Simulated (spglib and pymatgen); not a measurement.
## Sm(SiRu)₂: one structure

A powder of Sm(SiRu)2 is tetragonal.

Simulated powder pattern, Cu Kα, λ = 1.54184 Å (kinematic, ideal powder, no thermal factors, no anomalous dispersion; the 18 strongest lines at most, above 1 %, up to 2θ = 90°):

```csv
2θ (°),I/Imax (%)
18.34,5.2
23.14,29
35.12,33
35.54,100
37.18,16
43.19,40
48.60,3.9
49.56,8.1
52.07,8.4
56.84,16
58.28,17
62.74,13
65.97,19
69.90,6.9
73.98,3.7
74.23,22
75.24,8.0
89.71,4.7
```

Problem. Assign Miller indices and find the cell.

Solution. Centring I, a = 4.1889 Å, b = 4.1889 Å, c = 9.6731 Å, α = 90.00°, β = 90.00°, γ = 90.00°. Lines: 18.34° (002), 23.14° (101), 35.12° (103), 35.54° (112), 37.18° (004), 43.19° (200), 48.60° (114), 49.56° (211), 52.07° (105), 56.84° (213), 58.28° (204), 62.74° (220), 65.97° (116)+(222), 69.90° (215), 73.98° (303), 74.23° (312)+(206), 75.24° (224), 89.71° (323). The structure behind the pattern has space group I4/mmm (No. 139); the lines alone need not fix it.

Structure: Materials Project mp-4072, relaxed with DFT. (spglib and pymatgen; tolerance 0.01 Å.)
